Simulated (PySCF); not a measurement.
Gas-phase reaction: 2 SnHF3 → 2 SnF2 + H2 + F2

Energies from PySCF, thermal terms from the rigid-rotor harmonic-oscillator model, ideal gas at 1 bar. † marks an energy on the PBE0/def2-TZVP geometry and frequencies; other levels use their own. MP2 freezes the core. All species are closed-shell singlets. Sn: scalar-relativistic def2 core potential, no spin-orbit coupling. SnHF3: computed as isolated molecules; such fragments, hydroxides, amides, oligomers or adducts are transient or little studied in the gas. MP2 isn't extrapolated to the basis-set limit; its ΔH°(298 K) is 583.0 kJ in def2-SVP and 550.6 kJ in def2-TZVPP. The harmonic model lacks anharmonicity and excited electronic states, which grow with temperature; levels with a mode under 35 cm⁻¹ are left out.

```csv
level,"ΔE electronic, kJ","ΔH°(298 K), kJ","ΔS°(298 K), J/K","ΔG°(1000 K), kJ"
M06-2X/def2-TZVP†,584,576,272,308
MP2/def2-SVP†,592,583,272,316
PBE/def2-SVP,452,445,269,181
PBE/def2-TZVP†,469,460,272,192
PBE0/def2-QZVP†,536,527,272,260
r2SCAN/def2-TZVP†,535,526,272,259
LDA/def2-TZVP†,540,531,272,264
```
ΔH° is lowest at PBE/def2-SVP and highest at MP2/def2-SVP†. No reference value is set beside these.
